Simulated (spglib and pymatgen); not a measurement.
Data:

```cif
data_Cs4Hg6Se8
_chemical_formula_sum 'Cs4 Hg6 Se8'
_space_group_name_H-M_alt 'P 1'
_space_group_IT_number 1
_cell_length_a 10.34207
_cell_length_b 10.34207
_cell_length_c 10.34207
_cell_angle_alpha 142.241
_cell_angle_beta 106.168
_cell_angle_gamma 86.041
loop_
_space_group_symop_operation_xyz
  'x, y, z'
loop_
_atom_site_label
_atom_site_type_symbol
_atom_site_fract_x
_atom_site_fract_y
_atom_site_fract_z
_atom_site_occupancy
Cs1 Cs 0.61982 0.23243 0.85225 1
Cs2 Cs 0.38018 0.76757 0.14775 1
Cs3 Cs 0.88018 0.73243 0.61261 1
Cs4 Cs 0.11982 0.26757 0.38739 1
Hg1 Hg 0.75000 0.75000 0.00000 1
Hg2 Hg 0.25000 0.25000 0.00000 1
Hg3 Hg 0.08335 0.75000 0.33335 1
Hg4 Hg 0.91665 0.25000 0.66665 1
Hg5 Hg 0.41665 0.75000 0.66665 1
Hg6 Hg 0.58335 0.25000 0.33335 1
Se1 Se 0.99075 0.63841 0.91350 1
Se2 Se 0.00925 0.36159 0.08650 1
Se3 Se 0.72491 0.07725 0.08650 1
Se4 Se 0.27509 0.92275 0.91350 1
Se5 Se 0.50925 0.42275 0.64766 1
Se6 Se 0.49075 0.57725 0.35234 1
Se7 Se 0.77509 0.86159 0.35234 1
Se8 Se 0.22491 0.13841 0.64766 1
```

Determine the space group and list the independent atoms.

Orthorhombic, point group mmm, Pearson symbol oI36; the primitive cell holds 18 atoms. Sites, in one of the equivalent choices of origin:

Space group Ibam (No. 72); a = 6.6929 Å, b = 12.4238 Å, c = 15.1224 Å, α = β = γ = 90.00°

| atom | site | symmetry | x | y | z |
|---|---|---|---|---|---|
| Cs | 8j | ..m | 0.2676 | 0.1198 | 0.0000 |
| Hg | 4a | 222 | 0.0000 | 0.0000 | 0.2500 |
| Hg | 8g | .2. | 0.0000 | 0.3334 | 0.2500 |
| Se | 16k | 1 | 0.2194 | 0.1329 | 0.3578 |

Coordinates from mp-1106156 of the Materials Project (computed, not measured). Worked out with spglib and pymatgen to 0.01 Å.
